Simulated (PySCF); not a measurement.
Gas-phase reaction: 2 GaF3 + 2 Cl2 = 2 GaCl2 + 3 F2

Energies from PySCF, thermal terms from the rigid-rotor harmonic-oscillator model, ideal gas at 1 bar. † marks an energy on the PBE0/def2-TZVP geometry and frequencies; other levels use their own. MP2 and CCSD(T) freeze the core. Open shells (unrestricted): GaCl2 (multiplicity 2); the rest are closed-shell singlets. Ga: all electrons, no relativistic terms. GaCl2: computed as isolated molecules; such fragments, hydroxides, amides, oligomers or adducts are transient or little studied in the gas. MP2 isn't extrapolated to the basis-set limit; its ΔH°(298 K) is 1491.2 kJ in def2-SVP and 1550.7 kJ in def2-TZVPP. CCSD(T) isn't extrapolated to the basis-set limit; its ΔH°(298 K) is 1405.2 kJ in def2-SVP and 1463.6 kJ in def2-TZVPP. The harmonic model lacks anharmonicity and excited electronic states, which grow with temperature; levels with a mode under 35 cm⁻¹ are left out. Soft modes under 120 cm⁻¹ make the harmonic entropy rough for GaCl2.

ΔH° and ΔS° at 298 K: CCSD(T)/def2-SVP† 1405 kJ, 180 J/K; MP2/def2-SVP† 1491 kJ, 180 J/K; PBE/def2-SVP 1297 kJ, 179 J/K; PBE/def2-TZVP† 1351 kJ, 180 J/K; r2SCAN/def2-TZVP† 1409 kJ, 180 J/K.

### Question
With the heat capacities included, give log10 K (1 bar) at 500, 1200, 1600, 2000, 2500 K from CCSD(T)/def2-SVP†, MP2/def2-SVP†, PBE/def2-SVP, PBE/def2-TZVP†, r2SCAN/def2-TZVP†.

### Answer
```json
[
 {"T (K)": "500", "CCSD(T)/def2-SVP†": "-137.4", "MP2/def2-SVP†": "-146.4", "PBE/def2-SVP": "-126.1", "PBE/def2-TZVP†": "-131.8", "r2SCAN/def2-TZVP†": "-137.8"},
 {"T (K)": "1200", "CCSD(T)/def2-SVP†": "-52.0", "MP2/def2-SVP†": "-55.8", "PBE/def2-SVP": "-47.4", "PBE/def2-TZVP†": "-49.7", "r2SCAN/def2-TZVP†": "-52.2"},
 {"T (K)": "1600", "CCSD(T)/def2-SVP†": "-36.9", "MP2/def2-SVP†": "-39.7", "PBE/def2-SVP": "-33.4", "PBE/def2-TZVP†": "-35.1", "r2SCAN/def2-TZVP†": "-37.0"},
 {"T (K)": "2000", "CCSD(T)/def2-SVP†": "-27.8", "MP2/def2-SVP†": "-30.1", "PBE/def2-SVP": "-25.0", "PBE/def2-TZVP†": "-26.4", "r2SCAN/def2-TZVP†": "-27.9"},
 {"T (K)": "2500", "CCSD(T)/def2-SVP†": "-20.6", "MP2/def2-SVP†": "-22.4", "PBE/def2-SVP": "-18.4", "PBE/def2-TZVP†": "-19.5", "r2SCAN/def2-TZVP†": "-20.7"}
]
```
